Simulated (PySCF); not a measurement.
Gas-phase reaction: 2 P + 2 H2O ⇌ HPO2 + PH3

Energies from PySCF, thermal terms from the rigid-rotor harmonic-oscillator model, ideal gas at 1 bar. † marks an energy on the PBE0/def2-TZVP geometry and frequencies. CCSD(T) freezes the core. Open shells (unrestricted): P (multiplicity 4); the rest are closed-shell singlets. HPO2: computed as isolated molecules; such fragments, hydroxides, amides, oligomers or adducts are transient or little studied in the gas. CCSD(T) isn't extrapolated to the basis-set limit; its ΔH°(298 K) is -465.1 kJ in def2-SVP and -555.9 kJ in def2-TZVPP. The harmonic model lacks anharmonicity and excited electronic states, which grow with temperature; levels with a mode under 35 cm⁻¹ are left out. Internal rotation in HPO2 is treated as a harmonic vibration of one conformer, which makes the entropy rough.

ΔH° and ΔS° at 298 K: CCSD(T)/def2-TZVPP† -556 kJ, -232 J/K; M06-2X/def2-TZVP† -641 kJ, -232 J/K; PBE0/def2-QZVP† -603 kJ, -232 J/K; r2SCAN/def2-TZVP† -631 kJ, -232 J/K.

Task: With the heat capacities included, give log10 K (1 bar) at 500, 600, 1200, 1400, 1600 K from CCSD(T)/def2-TZVPP†, M06-2X/def2-TZVP†, PBE0/def2-QZVP†, r2SCAN/def2-TZVP†.

Result: 
| T (K) | CCSD(T)/def2-TZVPP† | M06-2X/def2-TZVP† | PBE0/def2-QZVP† | r2SCAN/def2-TZVP† |
|---|---|---|---|---|
| 500 | 45.8 | 54.8 | 50.8 | 53.7 |
| 600 | 36.1 | 43.6 | 40.2 | 42.7 |
| 1200 | 11.9 | 15.6 | 13.9 | 15.1 |
| 1400 | 8.4 | 11.6 | 10.2 | 11.2 |
| 1600 | 5.9 | 8.7 | 7.4 | 8.3 |
